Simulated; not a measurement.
**Slip systems of Sc (hcp)**

The numbers are results of PBE (plane waves to 420 eV, PAW), not measurements.

Tilted periodic cells with one fault, atoms relaxed along the normal alone, height of the stack held; peaks read from 12 or 18 points a line.

Scalar-relativistic, no spin-orbit coupling.

```json
[
 {"plane, cut and direction": "pyramidal I {10-11}, gap 2.09 Å, along 1/3<11-20>", "highest fault energy (J/m²)": "…"},
 {"plane, cut and direction": "pyramidal I {10-11}, gap 0.42 Å, along 1/3<11-20>", "highest fault energy (J/m²)": "0.38"},
 {"plane, cut and direction": "prismatic {10-10}, gap 0.96 Å, along 1/3<11-20>", "highest fault energy (J/m²)": "1.10"},
 {"plane, cut and direction": "prismatic {11-20}, gap 1.66 Å, along <0001>", "highest fault energy (J/m²)": "1.95"},
 {"plane, cut and direction": "pyramidal I {10-11}, gap 2.09 Å, along 1/3<11-23>", "highest fault energy (J/m²)": "…"}
]
```

Question: Complete the blanks.

Answer: 
- pyramidal I {10-11}, gap 2.09 Å, along 1/3<11-20>, highest fault energy (J/m²): 0.53
- pyramidal I {10-11}, gap 2.09 Å, along 1/3<11-23>, highest fault energy (J/m²): 0.67
